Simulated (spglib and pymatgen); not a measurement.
Space group P6/mmm (No. 191); a = 5.5691 Å, b = 5.5691 Å, c = 3.0493 Å, α = 90.00°, β = 90.00°, γ = 120.00°

```
atom  site  symmetry       x       y       z
----  ----  --------  ------  ------  ------
Ce      1a     6/mmm  0.0000  0.0000  0.0000
B       2c      -6m2  0.3333  0.6667  0.0000
Ir      3g       mmm  0.5000  0.5000  0.5000
```

### Question
Decompose the zone-centre vibrations into irreducible representations and say which are IR or Raman active.

### Answer
Point group 6/mmm, 6 atoms in the primitive cell, 18 modes. Γ = B1g + E2g + 3A2u + B1u + B2u + 4E1u + E2u. Acoustic: A2u + E1u. IR active: 2A2u + 3E1u. Raman active: E2g. Silent: B1g + B1u + B2u + E2u. (Labels as in phonopy's character tables, standard setting.)

### Question
Can this crystal be polar, piezoelectric or chiral, and how many independent tensor components has it?

### Answer
```
Quantity                                                                                Value
------------------------  -------------------------------------------------------------------
Point group                                                                             6/mmm
Centre of inversion                                                                       yes
Chiral (Sohncke) group                                                                     no
Spontaneous polarisation                                                            forbidden
Dielectric tensor                                       2 independent; non-zero ε11, ε22, ε33
Piezoelectric tensor                                                                 all zero
Elastic tensor            5 independent; non-zero C11, C12, C13, C22, C23, C33, C44, C55, C66
```

(Cartesian frame: a along x, b in the xy plane; Voigt indices.)

Coordinates from mp-11593 of the Materials Project (computed, not measured). Worked out with spglib and pymatgen to 0.01 Å.
